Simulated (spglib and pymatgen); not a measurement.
Ce2NiRu3 structure problem

This cell was written in a non-standard basis with a shifted origin.

```
Ce2NiRu3
1.0
   -1.09859    -6.53761     5.92328
    3.34037    -3.91253     0.59008
    2.67322     2.82778     3.61687
Ce Ni Ru
4 2 6
Direct
  0.98498   0.75446   0.57223
  0.23565   0.50514   0.07223
  0.73565   0.50514   0.57223
  0.48498   0.75446   0.07223
  0.86032   0.12980   0.07223
  0.36032   0.12980   0.57223
  0.11032   0.12980   0.82223
  0.61032   0.12980   0.82223
  0.11032   0.12980   0.32223
  0.36032   0.62980   0.57223
  0.61032   0.12980   0.32223
  0.86032   0.62980   0.07223
```

Q: Find the space group, the conventional cell and the occupied Wyckoff positions.

A: Trigonal, point group -3m, Pearson symbol hR6; the primitive cell holds 6 atoms. Sites, in one of the equivalent choices of origin:

Space group R-3m, hexagonal axes (No. 166); a = b = 5.313 Å, c = 12.516 Å, α = β = 90.00°, γ = 120.00°

```
atom  site  symmetry       x       y       z
----  ----  --------  ------  ------  ------
Ce      6c        3m  0.0000  0.0000  0.3753
Ni      3a       -3m  0.0000  0.0000  0.0000
Ru      9d      .2/m  0.5000  0.5000  0.5000
```

The structure is the DFT-relaxed one (GGA, GGA+U or r2SCAN) of Materials Project entry mp-1226785. By spglib and pymatgen, symprec 0.01 Å.
